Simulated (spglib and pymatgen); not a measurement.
# K3Ta2Cu3S8 structure problem

Space group C2/c (No. 15); a = 23.710 Å, b = 5.539 Å, c = 14.390 Å, α = γ = 90.00°, β = 120.26°

| atom | site | symmetry | x | y | z |
|---|---|---|---|---|---|
| K | 8f | 1 | 0.1939 | 0.4595 | 0.0964 |
| K | 4a | -1 | 0.0000 | 0.0000 | 0.0000 |
| Ta | 8f | 1 | 0.3750 | 0.2174 | 0.2206 |
| Cu | 4e | 2 | 0.0000 | 0.7213 | 0.2500 |
| Cu | 8f | 1 | 0.1217 | 0.2177 | 0.2808 |
| S | 8f | 1 | 0.4103 | 0.4525 | 0.1280 |
| S | 8f | 1 | 0.0387 | 0.4801 | 0.1615 |
| S | 8f | 1 | 0.1556 | 0.0307 | 0.6865 |
| S | 8f | 1 | 0.2914 | 0.0302 | 0.6105 |

Problem. Which reflections appear in the electron diffraction pattern down [211]?

Solution. one of each Friedel pair, out to 0.54 1/Å (kinematic intensities, thin crystal, no double diffraction; above 0.5 % of the strongest):

```json
[
 {"hkl": "1 -1 -1", "g (1/Å)": "0.194", "d (Å)": "5.165", "I (%)": "51"},
 {"hkl": "1 1 -3", "g (1/Å)": "0.285", "d (Å)": "3.506", "I (%)": "32"},
 {"hkl": "2 0 -4", "g (1/Å)": "0.285", "d (Å)": "3.504", "I (%)": "100"},
 {"hkl": "2 -2 -2", "g (1/Å)": "0.387", "d (Å)": "2.582", "I (%)": "32"},
 {"hkl": "0 2 -2", "g (1/Å)": "0.395", "d (Å)": "2.530", "I (%)": "82"},
 {"hkl": "3 -1 -5", "g (1/Å)": "0.396", "d (Å)": "2.528", "I (%)": "2.4"},
 {"hkl": "3 1 -7", "g (1/Å)": "0.537", "d (Å)": "1.863", "I (%)": "6.1"}
]
```

The structure is the DFT-relaxed one (GGA, GGA+U or r2SCAN) of Materials Project entry mp-1197797. (spglib and pymatgen; tolerance 0.01 Å.)
